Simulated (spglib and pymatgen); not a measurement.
Total pair distribution g(r) of the ideal crystal, all pairs weighted alike, broadened by a Gaussian of σ = 0.08 Å:

| r (Å) | g(r) |
|---|---|
| 1.7 | 0.00 |
| 1.8 | 0.03 |
| 1.9 | 0.49 |
| 2.0 | 1.79 |
| 2.1 | 2.01 |
| 2.2 | 1.16 |
| 2.3 | 1.94 |
| 2.4 | 2.34 |
| 2.5 | 0.97 |
| 2.6 | 0.12 |
| 2.7 | 0.00 |
| 2.8 | 0.00 |
| 2.9 | 0.00 |
| 3.0 | 0.01 |
| 3.1 | 0.16 |
| 3.2 | 0.68 |
| 3.3 | 0.73 |
| 3.4 | 1.00 |
| 3.5 | 1.62 |
| 3.6 | 1.44 |
| 3.7 | 1.91 |
| 3.8 | 2.31 |
| 3.9 | 2.00 |
| 4.0 | 1.61 |
| 4.1 | 1.11 |
| 4.2 | 0.86 |
| 4.3 | 0.91 |
| 4.4 | 1.21 |
| 4.5 | 0.91 |
| 4.6 | 1.07 |
| 4.7 | 1.37 |
| 4.8 | 1.00 |
| 4.9 | 0.40 |
| 5.0 | 0.08 |
| 5.1 | 0.01 |
| 5.2 | 0.10 |
| 5.3 | 0.41 |
| 5.4 | 0.85 |
| 5.5 | 1.19 |
| 5.6 | 1.45 |
| 5.7 | 0.99 |
| 5.8 | 0.58 |
| 5.9 | 0.91 |
| 6.0 | 1.76 |

Question: To which candidate does the pair distribution belong?
(A) Zn2SeS, P-4m2 (No. 115), a = b = 3.9093 Å, c = 5.5221 Å, α = β = γ = 90.00°
(B) K2Zn3S4, Ibam (No. 72), a = 5.6924 Å, b = 10.8916 Å, c = 13.2115 Å, α = β = γ = 90.00°
(C) Zn3(PS4)2, P-4n2 (No. 118), a = b = 7.9056 Å, c = 9.2019 Å, α = β = γ = 90.00°
(D) K6ZnS4, P6₃mc (No. 186), a = b = 9.7927 Å, c = 7.6347 Å, α = β = 90.00°, γ = 120.00°

Answer: C, Zn3(PS4)2, P-4n2 (No. 118), a = b = 7.9056 Å, c = 9.2019 Å, α = β = γ = 90.00°

Other candidates: Zn2SeS, DFT-relaxed, Materials Project mp-1215430; K6ZnS4, DFT-relaxed, Materials Project mp-1147618; K2Zn3S4, DFT-relaxed, Materials Project mp-1147664.

Coordinates from mp-30311 of the Materials Project (computed, not measured). Analysis: spglib and pymatgen, 0.01 Å.
